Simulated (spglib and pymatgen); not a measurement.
```cif
data_Cs2Eu2S4
_chemical_formula_sum 'Cs2 Eu2 S4'
_space_group_name_H-M_alt 'P63/mmc'
_space_group_IT_number 194
_space_group_name_Hall '-P 6c 2c'
_cell_length_a 4.26647
_cell_length_b 4.26647
_cell_length_c 16.02653
_cell_angle_alpha 90.000
_cell_angle_beta 90.000
_cell_angle_gamma 120.000
loop_
_atom_site_label
_atom_site_type_symbol
_atom_site_symmetry_multiplicity
_atom_site_Wyckoff_symbol
_atom_site_fract_x
_atom_site_fract_y
_atom_site_fract_z
_atom_site_occupancy
Cs1 Cs 2 d 0.66667 0.33333 0.25000 1
Eu1 Eu 2 a 0.00000 0.00000 0.00000 1
S1 S 4 f 0.33333 0.66667 0.09199 1
```

Question: Describe the stacking of atomic layers parallel to (110) and the surface mesh of an ideal cut.

Answer: Surface mesh 7.390 Å × 16.027 Å, angle 90.0°, area 118.43 Å². The stacking repeats (up to a lateral shift) every 2.133 Å. Layers (atoms within 0.1 Å grouped), per mesh:

| layer | height (Å) | atoms | gap to next (Å) |
|---|---|---|---|
| 1 | 0.00 | Cs2 S4 Eu2 | 2.13 |

Coordinates from mp-1080683 of the Materials Project (computed, not measured). Analysis: spglib and pymatgen, 0.01 Å.
